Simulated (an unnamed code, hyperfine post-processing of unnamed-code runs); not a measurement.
**7Li NMR of paramagnetic LiMnF3**

How far does Mn shift the 7Li and 19F resonances of LiMnF3 at 320 K?

Program: the unnamed code. Level of theory: DFT, PBEsol+U, plane-wave PAW, default files (PAW set soft_2), collinear spin, scalar-relativistic. Results are calculated unless marked as measured.

## Step 1: The structure

Symmetry: R-3c, No. 167, trigonal system. Conventional cell: a = 5.398 Å, b = 5.398 Å, c = 14.780 Å, α = 90.00°, β = 90.00°, γ = 120.00°. Nearest to Mn lie 6 F at 2.16 Å. Nearest to F lie 1 Li at 1.86 Å and 2 Mn at 2.16 Å. Nearest to Li lie 3 F at 1.86 Å. Farther neighbours and most contacts between anions are not listed.

The cell is a computed entry of the Materials Project; it need not be the form that is stable at ambient conditions. The atoms were relaxed beforehand at this level of theory at fixed cell, with all moments parallel.

## Step 2: The ferromagnetic state

The hyperfine field is read from the state with all Mn moments parallel, which stands for the saturated paramagnet. A Hubbard U holds the open shell closer to the ion than the plain functional does, which changes how much spin reaches the ligands.

input.yaml reads:

```yaml
crystal:
  lattice:
    - [2.6988699008, 1.5581932637, 4.9268236575]
    - [-2.6988699008, 1.5581932637, 4.9268236575]
    - [0.0, -3.1163865274, 4.9268236575]
  atoms:
    - { symbol: Mn, position: [0.0, 0.0, 0.0], spin: 5.0 }
    - { symbol: Mn, position: [0.5, 0.5, 0.5], spin: 5.0 }
    - { symbol: F, position: [0.75, 0.4048995574, 0.0951004426] }
    - { symbol: F, position: [0.5951004426, 0.9048995574, 0.25] }
    - { symbol: F, position: [0.9048995574, 0.25, 0.5951004426] }
    - { symbol: F, position: [0.0951004426, 0.75, 0.4048995574] }
    - { symbol: F, position: [0.4048995574, 0.0951004426, 0.75] }
    - { symbol: F, position: [0.25, 0.5951004426, 0.9048995574] }
    - { symbol: Li, position: [0.25, 0.25, 0.25] }
    - { symbol: Li, position: [0.75, 0.75, 0.75] }
magnetization:
  spin_polarized: true
kpoints:
  mp_grid: { grid: [6, 6, 6] }
scf:
  lower_state_search: "off"
  occupations: { method: fermi_dirac, width: 0.02 }
hamiltonian:
  xc: pbesol
  hubbard: [{ species: Mn, l: d, u_eff: 3.9 }]
output:
  efg:
    contact_densities: true
    quadrupole_moments_barn: { Mn: 0.33, Li: -0.0401 }
  forces: false
  write_density: true
  write_potential: true
  elf: true
  volumetric_format: npy
```

The run is started by

```console
$ dft run input.yaml --threads 4 --pin off --max-ram 8192MiB --backend cpu --events-out ev --progress --plain --runs-dir out
```

Numbers of over 12 decimals in the logs are rounded to 6 here.

The program printed:

```text
[a pick of lines, long numbers rounded; other set-up, energy and force rows are left out]
Functional definition: PBEsol
Crystal: 10 atoms, lattice volume = 124.314 Å³
Basis set: ecut = 420 eV, 2399 PW (Γ)
Symmetry: 12 space group operations
Magnetic group: BNS 167.103 (UNI 1333), of the structure as read, at distance tolerance 5.0e-5 Å
k-points: 32 of 216
Functional: x = pbesol(κ = 0.804, μ = 0.123457), c = pbesol(β = 0.046)
SCF iter   1: F=—  HF=-12992.455790 eV  |F-HF|=—  |Δ(HF+E_count)|=         —  Δρ=5.24e-1 (↑1.91e-1 ↓5.24e-1)  dr2=6.08e2  dr2_m=4.09e1  M=3.101 μB ∫|m|=3.101 μB  β_m=0.30  ethr=3.10e-3  ⟨swp⟩=5.8  Hψ=12972  notcnv=0  defer=6
preconditioner: auto → Kerker (q_TF=auto, 2.524 Å⁻¹)  [metal: Δε(μ)=0.001 eV  Ē_g=13.938 eV  σ=0.020 eV  W_gap=0.01  n_scr=32 (ndim 8)  ℏωp=25.4 eV  f_vac=0.000  D(μ)=14.33/eV (n_scr^D=192)]
SCF iter   2: F=—  HF=-12956.764138 eV  |F-HF|=—  |Δ(HF+E_count)|=    3.57e1  Δρ=8.15e-2 (↑8.15e-2 ↓7.95e-2)  dr2=1.56e1  dr2_m=1.63e-1  M=10.000 μB ∫|m|=10.001 μB  β_m=0.30  ethr=3.10e-3  ⟨swp⟩=4.6  Hψ=11002  notcnv=0  defer=327
preconditioner: auto → Resta (q_TF=auto, 2.524 Å⁻¹)  ε∞=3.4  [insulator: Δε(μ)=2.245 eV  Ē_g=16.346 eV  σ=0.020 eV  W_gap=1.00  n_scr=32 (ndim 8)  ℏωp=25.4 eV  f_vac=0.000  D(μ)=0.00/eV (n_scr^D=0)  ε∞_Penn≈3.4]
SCF iter   3: F=—  HF=-12953.011013 eV  |F-HF|=—  |Δ(HF+E_count)|=    3.75e0  Δρ=4.51e-2 (↑3.85e-2 ↓4.51e-2)  dr2=4.07e0  dr2_m=1.25e-1  M=10.000 μB ∫|m|=10.001 μB  β_m=0.30  ethr=3.10e-3  ⟨swp⟩=2.9  Hψ=7314  notcnv=0  defer=371
SCF iter   4: F=—  HF=-12952.416748 eV  |F-HF|=—  |Δ(HF+E_count)|=   5.94e-1  Δρ=2.45e-2 (↑1.73e-2 ↓2.45e-2)  dr2=7.78e-1  dr2_m=1.33e-1  M=10.000 μB ∫|m|=10.001 μB  β_m=0.43  ethr=3.10e-3  ⟨swp⟩=2.5  Hψ=6975  notcnv=0  defer=374
SCF iter   5: F=—  HF=-12952.989622 eV  |F-HF|=—  |Δ(HF+E_count)|=   5.73e-1  Δρ=9.27e-3 (↑7.55e-3 ↓9.27e-3)  dr2=1.13e-1  dr2_m=4.14e-2  M=10.000 μB ∫|m|=10.002 μB  β_m=0.68  ethr=9.97e-4  ⟨swp⟩=2.6  Hψ=7282  notcnv=0  defer=373
SCF iter   6: F=—  HF=-12953.230926 eV  |F-HF|=—  |Δ(HF+E_count)|=   2.41e-1  Δρ=2.91e-3 (↑2.91e-3 ↓1.86e-3)  dr2=1.29e-2  dr2_m=7.44e-4  M=10.000 μB ∫|m|=10.002 μB  β_m=0.72  ethr=1.45e-4  ⟨swp⟩=3.0  Hψ=6679  notcnv=0  defer=373
SCF iter   7: F=—  HF=-12953.232811 eV  |F-HF|=—  |Δ(HF+E_count)|=   1.88e-3  Δρ=6.89e-4 (↑6.23e-4 ↓6.89e-4)  dr2=1.99e-3  dr2_m=3.19e-5  M=10.000 μB ∫|m|=10.002 μB  β_m=0.72  ethr=1.65e-5  ⟨swp⟩=3.0  Hψ=6139  notcnv=0  defer=373
SCF iter   8: F=—  HF=-12953.233816 eV  |F-HF|=—  |Δ(HF+E_count)|=   1.00e-3  Δρ=2.25e-4 (↑2.25e-4 ↓1.87e-4)  dr2=2.30e-4  dr2_m=3.56e-6  M=10.000 μB ∫|m|=10.002 μB  β_m=0.86  ethr=2.56e-6  ⟨swp⟩=2.1  Hψ=5148  notcnv=0  defer=373
SCF iter   9: F=—  HF=-12953.234241 eV  |F-HF|=—  |Δ(HF+E_count)|=   4.26e-4  Δρ=5.80e-5 (↑5.80e-5 ↓4.10e-5)  dr2=1.19e-5  dr2_m=7.57e-7  M=10.000 μB ∫|m|=10.002 μB  β_m=0.93  ethr=2.95e-7  ⟨swp⟩=2.0  Hψ=5131  notcnv=0  defer=373
SCF iter  10: F=—  HF=-12953.234257 eV  |F-HF|=—  |Δ(HF+E_count)|=   1.56e-5  Δρ=2.40e-5 (↑2.40e-5 ↓7.47e-6)  dr2=6.52e-7  dr2_m=1.10e-7  M=10.000 μB ∫|m|=10.002 μB  β_m=0.97  ethr=1.53e-8  ⟨swp⟩=2.1  Hψ=5245  notcnv=0  defer=373
iter 11 met the thresholds in force, and the SCF goes on: an eigenvalue changes by 0.16 meV, over its tolerance of 0.07 meV (output.eigenvalues, Limitations)
SCF iter  11: F=-12953.234257 eV  HF=-12953.234257 eV  |F-HF|=2.11e-8  |Δ(HF+E_count)|=   2.34e-7  Δρ=2.56e-6 (↑2.56e-6 ↓1.72e-6)  dr2=2.54e-8  dr2_m=8.41e-10  M=10.000 μB ∫|m|=10.002 μB  β_m=0.98  ethr=1.28e-10  ⟨swp⟩=9.8  Hψ=14279  notcnv=0
SCF iter  12: F=-12953.234257 eV  HF=-12953.234257 eV  |F-HF|=5.02e-10  |Δ(HF+E_count)|=   2.79e-8  Δρ=2.28e-7 (↑2.28e-7 ↓2.23e-7)  dr2=2.65e-10  dr2_m=7.86e-12  M=10.000 μB ∫|m|=10.002 μB  ethr=3.26e-11  ⟨swp⟩=1.3  Hψ=8928  notcnv=0
SCF 1 converged in 12 iterations: F = -12953.234257 eV  dr2 = 2.65e-10
SCF converged after 12 iterations
an eigenvalue changed by more than its tolerance at an iteration that met the thresholds in force, so the SCF went on 1 time: the last check found none over its tolerance
Magnetization: 10.0000 μB (44.0000 up, 34.0000 down)
Absolute magnetization: 10.0022 μB (∫|ρ↑−ρ↓|, with the PAW one-centre terms)
Per-site moments (μB) at R_I (Å): [(4.278281, 0.888949), (4.278281, 0.888949), (0.038045, 0.768389), (0.038045, 0.768389), (0.038045, 0.768389), (0.038045, 0.768389), (0.038045, 0.768389), (0.038045, 0.768389), (0.000879847, 0.768389), (0.000879847, 0.768389)]
Free energy (F): -12953.234257 eV
Fermi energy:    5.410502 eV
--- PAW observables at the nuclei: V_zz in 10²¹ V/m², potentials from the cell's mean, atoms counted from 1 ---
  atom   1  Mn V_zz =    +0.046168   η = 0.0000   by run symmetry: allowed   C_q = +0.3684 MHz
            electrostatic potential = -3023.940028 V   contact ρ = 87569.825188 e/Å³   contact ρ_s (e/Å³): all electrons -4.908143, valence +5.210614
  atom   2  Mn V_zz =    +0.046168   η = 0.0000   by run symmetry: allowed   C_q = +0.3684 MHz
            electrostatic potential = -3023.940028 V   contact ρ = 87569.825188 e/Å³   contact ρ_s (e/Å³): all electrons -4.908143, valence +5.210614
  atom   3  F  V_zz =    +5.286638   η = 0.7445   by run symmetry: allowed
            electrostatic potential = -735.096684 V   contact ρ = 3108.936490 e/Å³   contact ρ_s (e/Å³): all electrons +0.712188, valence +0.826142
  atom   4  F  V_zz =    +5.286638   η = 0.7445   by run symmetry: allowed
            electrostatic potential = -735.096684 V   contact ρ = 3108.936490 e/Å³   contact ρ_s (e/Å³): all electrons +0.712188, valence +0.826142
  atom   5  F  V_zz =    +5.286638   η = 0.7445   by run symmetry: allowed
            electrostatic potential = -735.096684 V   contact ρ = 3108.936490 e/Å³   contact ρ_s (e/Å³): all electrons +0.712188, valence +0.826142
  atom   6  F  V_zz =    +5.286638   η = 0.7445   by run symmetry: allowed
            electrostatic potential = -735.096684 V   contact ρ = 3108.936490 e/Å³   contact ρ_s (e/Å³): all electrons +0.712188, valence +0.826142
  atom   7  F  V_zz =    +5.286638   η = 0.7445   by run symmetry: allowed
            electrostatic potential = -735.096684 V   contact ρ = 3108.936490 e/Å³   contact ρ_s (e/Å³): all electrons +0.712188, valence +0.826142
  atom   8  F  V_zz =    +5.286638   η = 0.7445   by run symmetry: allowed
            electrostatic potential = -735.096684 V   contact ρ = 3108.936490 e/Å³   contact ρ_s (e/Å³): all electrons +0.712188, valence +0.826142
  atom   9  Li V_zz =    +0.293494   η = 0.0000   by run symmetry: allowed   C_q = -0.2846 MHz
            electrostatic potential = -166.720156 V   contact ρ = 92.971339 e/Å³   contact ρ_s (e/Å³): all electrons +0.005988, valence +0.005969
  atom  10  Li V_zz =    +0.293494   η = 0.0000   by run symmetry: allowed   C_q = -0.2846 MHz
            electrostatic potential = -166.720156 V   contact ρ = 92.971339 e/Å³   contact ρ_s (e/Å³): all electrons +0.005988, valence +0.005969
--- Band table (eV; the first three rows and the last of 64) ---
  k-point 0 ↑: bands = ["-75.8252", "-75.8251", "-44.7133", "-44.7133", "-44.7108", "-44.7108", "-44.7106", "-44.7075", "-39.1060", "-39.1049", "-18.4038", "-18.0892", "-18.0892", "-17.9895", "-17.9895", "-17.9774", "-1.8740", "-1.8039", "-1.8039", "-1.4173", "-1.4173", "-1.1023", "-0.9790", "-0.9790", "-0.3523", "-0.0382", "0.0648", "0.4630", "0.4630", "0.6191", "0.6191", "1.0126", "1.0126", "1.1239", "1.1509", "1.1509", "1.2247", "1.6381", "1.6381", "2.0744", "2.5084", "2.5084", "3.8607", "3.8607", "6.9012", "12.3080", "13.1032", "13.2648", "13.2830", "13.8340", "13.8340", "14.9153", "14.9153", "15.1285"]
  k-point 1 ↑: bands = ["-75.8252", "-75.8251", "-44.7131", "-44.7131", "-44.7110", "-44.7110", "-44.7104", "-44.7078", "-39.1059", "-39.1051", "-18.3779", "-18.0904", "-18.0843", "-18.0127", "-17.9934", "-17.9828", "-1.8027", "-1.7360", "-1.7187", "-1.3988", "-1.3687", "-1.2619", "-1.0380", "-0.7937", "-0.5408", "-0.1052", "0.0515", "0.3281", "0.4625", "0.5711", "0.6411", "0.8308", "0.9262", "1.0632", "1.2568", "1.2856", "1.3791", "1.7114", "1.7551", "2.0389", "2.5041", "2.5496", "3.7527", "3.7540", "7.2539", "12.0932", "12.4141", "13.0290", "13.4404", "13.5308", "13.8865", "14.3914", "14.7195", "15.0472"]
  k-point 2 ↑: bands = ["-75.8252", "-75.8251", "-44.7127", "-44.7127", "-44.7115", "-44.7114", "-44.7098", "-44.7083", "-39.1058", "-39.1055", "-18.3065", "-18.1195", "-18.0723", "-18.0518", "-18.0015", "-17.9952", "-1.6571", "-1.5669", "-1.5633", "-1.3316", "-1.3305", "-1.1520", "-1.1314", "-0.8551", "-0.6826", "-0.2968", "-0.2313", "-0.0720", "0.4434", "0.5822", "0.7400", "0.7426", "0.8780", "0.9540", "1.4587", "1.4598", "1.5674", "1.8186", "1.8752", "1.9422", "2.6231", "2.7417", "3.4427", "3.4706", "8.1691", "10.7537", "12.3619", "12.5506", "13.2222", "13.2726", "14.1248", "14.2201", "14.5302", "15.4692"]
  k-point 31 ↓: bands = ["-70.7441", "-70.7441", "-39.7188", "-39.7188", "-39.7188", "-39.7188", "-39.7165", "-39.7165", "-39.1035", "-39.1035", "-18.1010", "-18.1010", "-17.9043", "-17.9043", "-17.9043", "-17.9043", "-0.7549", "-0.7549", "-0.5612", "-0.5612", "-0.5612", "-0.5612", "0.1200", "0.1200", "0.2649", "0.2649", "0.2649", "0.2649", "0.4454", "0.4454", "1.0585", "1.0585", "1.0585", "1.0585", "9.3868", "9.3868", "9.4073", "9.4073", "9.4073", "9.4073", "9.7632", "9.7632", "10.0712", "10.0712", "10.0712", "10.0712", "14.5149", "14.5149", "14.5308", "14.5308", "14.5308", "14.5308", "14.8640", "14.8640"]
Occupation matrices written to <dir>
```

Elapsed: 12 s, on 4 threads of Arm Neoverse V2, shared host; peak memory 0.74 GiB; 45 s of CPU time.

The cell holds 10.00 μB on 2 Mn, so S = 2.50. The contact field is B = (2μ₀/3) μB ρ_s, 7.769 T for 1 e/Å³, and A_iso = γB/(2πS) sums over all ions. The valence part leaves out the polarisation of the shells that the files keep in the core (H has none; for Li and Na most or all inner electrons count as valence):

```csv
site,atom,atoms in cell,links to Mn,field (T),valence part (T),A_iso (MHz)
Li,9,2,6 Mn through links of 113° (6),0.0465,0.0464,0.308
F,3,6,bonded to 2 Mn at 2.16 Å,5.53,6.42,88.7
```

Spin density in the ac plane of the conventional cell at fractional y = 0.000, with atoms of Mn and F and Li within 0.2 Å of it.

Values in e/Å³, 24 rows by 15 columns, each cell a mean:
```
3.9 1.5 0.3 0.0 0.0 0.0 0.0 0.0 0.0 0.0 0.0 0.0 0.1 0.7 2.8
0.2 0.1 0.0 0.0 0.1 0.1 0.0 0.0 0.0 0.0 0.0 0.0 0.0 0.1 0.2
0.0 0.0 0.0 0.0 0.0 0.0 0.0 0.0 0.0 0.0 0.0 0.0 0.0 0.0 0.0
0.0 0.0 0.0 0.0 0.0 0.0 0.0 0.0 0.0 0.0 0.0 0.0 0.0 0.0 0.0
0.0 0.0 0.0 0.0 0.0 0.0 0.0 0.0 0.0 0.0 0.0 0.0 0.0 0.0 0.0
0.0 0.0 0.0 0.0 0.0 0.0 0.0 0.0 0.0 0.1 0.1 0.0 0.0 0.0 0.0
0.0 0.0 0.0 0.0 0.0 0.0 0.0 0.0 0.0 0.0 0.0 0.0 0.0 0.0 0.0
0.0 0.0 0.0 0.0 0.0 0.0 0.0 0.0 0.0 0.0 0.0 0.0 0.0 0.0 0.0
0.0 0.0 0.0 0.0 0.0 0.0 0.0 0.0 0.0 0.0 0.0 0.0 0.0 0.0 0.0
0.0 0.0 0.0 0.0 0.1 0.1 0.0 0.0 0.0 0.0 0.0 0.0 0.0 0.0 0.0
0.5 0.3 0.1 0.0 0.0 0.0 0.0 0.0 0.0 0.0 0.0 0.0 0.1 0.2 0.4
5.9 2.2 0.4 0.1 0.0 0.0 0.0 0.0 0.0 0.0 0.0 0.0 0.2 1.0 4.3
3.9 1.5 0.3 0.1 0.0 0.0 0.0 0.0 0.0 0.0 0.0 0.0 0.1 0.7 2.8
0.2 0.1 0.1 0.0 0.0 0.0 0.0 0.0 0.0 0.0 0.1 0.0 0.0 0.1 0.2
0.0 0.0 0.0 0.0 0.0 0.0 0.0 0.0 0.0 0.0 0.0 0.0 0.0 0.0 0.0
0.0 0.0 0.0 0.0 0.0 0.0 0.0 0.0 0.0 0.0 0.0 0.0 0.0 0.0 0.0
0.0 0.0 0.0 0.0 0.0 0.0 0.0 0.0 0.0 0.0 0.0 0.0 0.0 0.0 0.0
0.0 0.0 0.0 0.0 0.0 0.1 0.0 0.0 0.0 0.0 0.0 0.0 0.0 0.0 0.0
0.0 0.0 0.0 0.0 0.0 0.0 0.0 0.0 0.0 0.0 0.0 0.0 0.0 0.0 0.0
0.0 0.0 0.0 0.0 0.0 0.0 0.0 0.0 0.0 0.0 0.0 0.0 0.0 0.0 0.0
0.0 0.0 0.0 0.0 0.0 0.0 0.0 0.0 0.0 0.0 0.0 0.0 0.0 0.0 0.0
0.0 0.0 0.0 0.0 0.0 0.0 0.0 0.0 0.0 0.0 0.1 0.0 0.0 0.0 0.0
0.5 0.3 0.1 0.0 0.0 0.0 0.0 0.0 0.0 0.0 0.0 0.0 0.0 0.2 0.4
5.9 2.2 0.4 0.1 0.0 0.0 0.0 0.0 0.0 0.0 0.0 0.0 0.2 1.0 4.3
```
Columns run along a (5.4 Å), rows up along c (14.8 Å), edges of the conventional cell, whose origin can differ from the input's. Atoms in or near the plane, at fractional coordinates: Mn at (0.00, 0.00), Mn at (0.00, 0.50), F at (0.67, 0.08), F at (0.35, 0.25), F at (0.32, 0.58), F at (0.68, 0.42), F at (0.65, 0.75), F at (0.33, 0.92), Li at (0.00, 0.25), Li at (0.00, 0.75).

## Step 3: Reversing single moments

Above the ordering point the moments are not free: their couplings set the Weiss constant, which scales every shift. Reversing one ion measures these couplings, and shows at once how much of each shift that ion sends.

Changes to input.yaml since step 2:

```diff
@@ -6,4 +6,4 @@
   atoms:
-    - { symbol: Mn, position: [0.0, 0.0, 0.0], spin: 5.0 }
-    - { symbol: Mn, position: [0.5, 0.5, 0.5], spin: 5.0 }
+    - { symbol: Mn, position: [0.0, 0.0, 0.0], spin: -4.3 }
+    - { symbol: Mn, position: [0.5, 0.5, 0.5], spin: 4.3 }
     - { symbol: F, position: [0.75, 0.4048995574, 0.0951004426] }
@@ -31,5 +31 @@
   forces: false
-  write_density: true
-  write_potential: true
-  elf: true
-  volumetric_format: npy
```

The program printed:

```text
[a pick of lines, long numbers rounded; other set-up, energy and force rows are left out]
[...]
atom   1  Mn V_zz =    +0.043625   η = 0.0000   by run symmetry: allowed   C_q = +0.3481 MHz
[...]
atom   2  Mn V_zz =    +0.043628   η = 0.0000   by run symmetry: allowed   C_q = +0.3481 MHz
[...]
atom   3  F  V_zz =    +5.326985   η = 0.7433   by run symmetry: allowed
[...]
atom   4  F  V_zz =    +5.326985   η = 0.7433   by run symmetry: allowed
[...]
atom   5  F  V_zz =    +5.326985   η = 0.7433   by run symmetry: allowed
[...]
atom   6  F  V_zz =    +5.326985   η = 0.7433   by run symmetry: allowed
[...]
atom   7  F  V_zz =    +5.326985   η = 0.7433   by run symmetry: allowed
[...]
atom   8  F  V_zz =    +5.326985   η = 0.7433   by run symmetry: allowed
[...]
atom   9  Li V_zz =    +0.293288   η = 0.0000   by run symmetry: allowed   C_q = -0.2844 MHz
[...]
atom  10  Li V_zz =    +0.293288   η = 0.0000   by run symmetry: allowed   C_q = -0.2844 MHz
[...]
Occupation matrices written to <dir>
```

Wall time 12 s (4 threads); peak memory 0.82 GiB.

The parallel state has -12953.2343 eV at zero smearing. Each flip reverses one ion with all its periodic images. It gives an energy and, by half the change of the contact field, the share of that set of ions in each shift at 320 K (ppm; atoms of one site can get unlike shares):

```csv
atom reversed,energy (eV),change (meV),Li,F
Mn1,-12953.2592,-24.9,114,13600
```

In mean-field theory Θ = ΔE (S + 1) / (6 S k_B): Θ = -67 K. Couplings between an ion and its own images are missing, but in this cell they lie beyond the nearest magnetic neighbours. Θ = 0 is used for the shifts.

## Step 4: Other levels of theory

Spin transfer to the ligands hangs on how far the functional delocalises the open shell, so other levels show how much the fields depend on it.

Contact fields (T) with all moments parallel; times on 4 threads of Arm Neoverse V2, shared host.

```csv
level,moment (μB),time,Li,F
PBEsol +U Mn 3.9 eV,10.00,12 s,0.0465,5.53
LDA +U Mn 3.9 eV,10.00,10 s,0.0478,5.18
PBEsol +U Mn 3 eV,10.00,11 s,0.0506,5.76
```

## Step 5: Scaling to the paramagnet

The shift is δ = B · g μB (S + 1) / (3 k_B (T − Θ)) with g = 2; at 320 K and Θ = 0 K one tesla gives 4898 ppm. The anisotropy is a sum over point dipoles on the Mn ions, scaled alike; on atoms bound to Mn, spin in their own p shell adds an anisotropy that this leaves out.

```csv
site,nucleus,δ_iso (ppm),with the calculated Θ,reduced anisotropy (ppm),asymmetry
Li,7Li,228,188,-451,0.00
F,19F,27100,22400,6360,0.23
```

The reduced anisotropy is δ_zz − δ_iso, with zz the principal value farthest from δ_iso. The Weiss constant adds its own doubt: exchange couplings from semilocal functionals with a U can miss even their sign, and a Θ lower by 100 K would lower every shift by 24 %.

## Step 6: What came out

* spin of Mn: 2.50
* Weiss constant, mean field (rough, not used): -67 K
* 7Li contact shift at 320 K, Θ = 0 K: 228 ppm
* 19F contact shift at 320 K, Θ = 0 K: 27100 ppm

At 320 K the Mn moments shift 7Li on Li by 228 ppm and 19F on F by 27100 ppm, scaled with a pure Curie law. No measured Weiss constant is at hand, and the one from single flips is too rough to scale with, so the shifts are given for a pure Curie law; each 30 K of Θ would move them by about 9 %. The calculated Θ of -67 K would multiply them by 0.83. Over the levels shown that keep the moment, the field at Li runs from 0.0465 T (PBEsol +U Mn 3.9 eV) to 0.0506 T (PBEsol +U Mn 3 eV). 2 further runs of this session (trial settings, or flips that did not finish) are not shown. All this holds only well above the ordering temperature and the strongest exchange, neither of which is computed. The orbital (chemical) shift and the pseudocontact shift from g anisotropy are not included. For anions bound to the magnetic ion the point-dipole anisotropy lacks the spin in their own p orbitals, and their lines are broad and relax fast. The dipole sum is for a spherical crystallite; bulk susceptibility, which broadens real lines, and quadrupolar couplings are left out.

[Logs are printed without paths, hosts, clocks, repeated set-up lines and the standing remarks that a program may print on its own settings, such as how far it seeks lower states.]

[Hosts, paths, dates, database ids (printed as entryN), source tags and the programs' standing remarks are cut or masked in the printed files.]
